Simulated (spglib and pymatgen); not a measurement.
## Nb₄Fe₄Si₇: one structure

A powder of Nb$_{4}$Fe$_{4}$Si$_{7}$ is tetragonal.

Simulated powder pattern, Cu Kα, λ = 1.54184 Å (kinematic, ideal powder, no thermal factors, no anomalous dispersion; the 18 strongest lines at most, above 1 %, up to 2θ = 90°):

```json
[
 {"2θ (°)": "27.74", "I/Imax (%)": "11"},
 {"2θ (°)": "28.35", "I/Imax (%)": "11"},
 {"2θ (°)": "31.23", "I/Imax (%)": "19"},
 {"2θ (°)": "34.40", "I/Imax (%)": "16"},
 {"2θ (°)": "35.89", "I/Imax (%)": "8.8"},
 {"2θ (°)": "37.33", "I/Imax (%)": "8.0"},
 {"2θ (°)": "40.08", "I/Imax (%)": "100"},
 {"2θ (°)": "40.53", "I/Imax (%)": "22"},
 {"2θ (°)": "41.40", "I/Imax (%)": "8.4"},
 {"2θ (°)": "42.68", "I/Imax (%)": "58"},
 {"2θ (°)": "43.11", "I/Imax (%)": "28"},
 {"2θ (°)": "47.53", "I/Imax (%)": "9.7"},
 {"2θ (°)": "48.69", "I/Imax (%)": "10"},
 {"2θ (°)": "60.32", "I/Imax (%)": "7.4"},
 {"2θ (°)": "64.20", "I/Imax (%)": "10"},
 {"2θ (°)": "67.33", "I/Imax (%)": "21"},
 {"2θ (°)": "67.96", "I/Imax (%)": "21"},
 {"2θ (°)": "82.51", "I/Imax (%)": "8.6"}
]
```

Problem. Index the lines and give the lattice centring and cell parameters.

Solution. Centring I, a = 12.5912 Å, b = 12.5912 Å, c = 5.0041 Å, α = 90.00°, β = 90.00°, γ = 90.00°. Lines: 27.74° (301), 28.35° (400), 31.23° (321), 34.40° (411), 35.89° (002), 37.33° (112), 40.08° (431)+(501), 40.53° (440), 41.40° (222), 42.68° (312)+(521), 43.11° (600), 47.53° (332)+(611), 48.69° (422), 60.32° (651), 64.20° (712)+(552), 67.33° (433)+(503), 67.96° (732), 82.51° (10 4 0). The structure behind the pattern has space group I4/mmm (No. 139); the lines alone need not fix it.

The structure is the DFT-relaxed one (GGA, GGA+U or r2SCAN) of Materials Project entry mp-1192618. (spglib and pymatgen; tolerance 0.01 Å.)
